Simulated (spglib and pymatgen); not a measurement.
```cif
data_Nb10Si6
_chemical_formula_sum 'Nb10 Si6'
_space_group_name_H-M_alt 'P63/mcm'
_space_group_IT_number 193
_space_group_name_Hall '-P 6c 2'
_cell_length_a 7.58334
_cell_length_b 7.58334
_cell_length_c 5.30642
_cell_angle_alpha 90.000
_cell_angle_beta 90.000
_cell_angle_gamma 120.000
loop_
_atom_site_label
_atom_site_type_symbol
_atom_site_symmetry_multiplicity
_atom_site_Wyckoff_symbol
_atom_site_fract_x
_atom_site_fract_y
_atom_site_fract_z
_atom_site_occupancy
Nb1 Nb 6 g 0.25081 0.25081 0.75000 1
Nb2 Nb 4 d 0.33333 0.66667 0.00000 1
Si1 Si 6 g 0.39257 0.39257 0.25000 1
```

**Question.** Do the factor-group analysis of the Γ-point phonons.

**Answer.** Point group 6/mmm, 16 atoms in the primitive cell, 48 modes. Γ = 2A1g + 3A2g + B1g + 2B2g + 3E1g + 5E2g + 3A2u + 3B1u + 2B2u + 5E1u + 3E2u. Acoustic: A2u + E1u. IR active: 2A2u + 4E1u. Raman active: 2A1g + 3E1g + 5E2g. Silent: 3A2g + B1g + 2B2g + 3B1u + 2B2u + 3E2u. (Labels as in phonopy's character tables, standard setting.)

Structure: Materials Project mp-567871, relaxed with DFT. Worked out with spglib and pymatgen to 0.01 Å.
